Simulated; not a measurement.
How far to go with the plane-wave cutoff: CsCl (I4mm, 2 atoms in the cell)

```yaml
crystal:
  lattice:
    - [0.00000, 3.49603, 3.49603]
    - [3.49603, 0.00000, 3.49603]
    - [3.49603, 3.49603, 0.00000]
  atoms:
    - { symbol: Cs, position: [0.00715, 0.00715, 0.99285] }
    - { symbol: Cl, position: [0.50000, 0.50000, 0.50000] }
```

Level of theory: LDA (PW92), default PAW files made with PBE (plane waves).

Base settings: basis.ecutwfc = 420 eV; kpoints.mp_grid.grid = 6 6 6; hamiltonian.xc = lda; hamiltonian.pseudopotentials = {kind: paw} (the program's default PAW files); scf.occupations.method = fixed.

The second cell is the first with its lattice scaled by 0.98.

The mesh stays at the base's, so the ladder's end is converged at best in this setting alone.

The first pressure column holds the program's estimate of the finite-basis (Pulay) stress, which hides part of the cutoff error; the other is without it.

Only quantities that move along the ladder and can be compared are tabulated.

The count of work is k-points × plane waves × bands × iterations; it is no time. 

The starting cell comes from a database of computed structures (which also holds hypothetical and non-ambient phases and stackings), without a prior relaxation at this level. Its lattice was rescaled by up to half a per cent. One atom was moved a little off its site on purpose.

```csv
basis.ecutwfc,free energy less the last step's (meV/atom),energy of the compressed cell less the first (meV/atom),pressure (GPa),pressure without the Pulay estimate (GPa),largest difference of a force vector from the last step's (eV/Å),count of work / last
145 eV,1567.43,-37.88,-1.40,-18.15,0.013,0.062
170 eV,738.61,-12.89,-1.53,-10.82,0.001,0.077
190 eV,411.07,-17.79,-1.58,-7.38,0.000,0.085
210 eV,226.60,-18.48,-1.59,-5.19,0.002,0.098
230 eV,122.27,-19.61,-1.58,-3.79,0.001,0.10
250 eV,64.80,-19.28,-1.60,-2.90,0.000,0.12
295 eV,13.90,-19.63,-1.60,-1.98,0.000,0.15
335 eV,2.83,-19.67,-1.60,-1.70,0.000,0.20
380 eV,0.45,-19.66,-1.60,-1.61,0.000,0.23
420 eV,0.26,-19.66,-1.60,-1.60,0.000,0.27
460 eV,0.23,-19.66,-1.60,-1.60,0.000,0.31
505 eV,0.14,-19.66,-1.60,-1.60,0.000,0.36
565 eV,0.05,-19.66,-1.60,-1.60,0.000,0.42
630 eV,0.02,-19.66,-1.60,-1.60,0.000,0.50
735 eV,0.01,-19.66,-1.60,-1.60,0.000,0.62
840 eV,0.01,-19.66,-1.60,-1.60,0.000,0.75
1010 eV,0.00,-19.66,-1.60,-1.60,0.000,1.0
```

Coarsest basis.ecutwfc that holds the free energy within 2 meV/atom of the last step, with all finer ones: 380 eV, at 0.23 of the last step's count of work; the step before is off by 2.8 meV/atom.

Coarsest basis.ecutwfc that holds the energy of the compressed cell less the first within 0.5 meV/atom of the last step, with all finer ones: 230 eV, at 0.10 of the last step's count of work; the step before is off by 1.2 meV/atom.

Coarsest basis.ecutwfc that holds the pressure without the Pulay estimate within 1 GPa of the last step, with all finer ones: 295 eV, at 0.15 of the last step's count of work; the step before is off by 1.3 GPa.

The energy difference between the two cells stays within 1 meV/atom of the last step's from 230 eV on, the total only from 380 eV on: much of the error is common to both cells and cancels.

At the lowest cutoff the pressure without the Pulay estimate lies 16.5 GPa under the last step's, the usual sign of Pulay stress in an incomplete plane-wave basis.

Keys are those of the program.
